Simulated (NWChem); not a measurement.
Molecule: C2H5FSi; SMILES [SiH3]C(=C)F

Program: NWChem. Geometry: optimised at PBE0/def2-SVP. Level: PBE0/def2-SVP with SMD (1 M gas to 1 M solution), gas-phase geometry. Reactions with the solvent are ignored.

**Question.** What does the run give for solvent water? Quantities: solvation free energy (kcal/mol); cavity-dispersion-structure term (kcal/mol); dipole in solution (D).

**Answer.** 
| Item | Value |
|---|---|
| solvation free energy (kcal/mol) | 2.5 |
| cavity-dispersion-structure term (kcal/mol) | 4.5 |
| dipole in solution (D) | 1.66 |
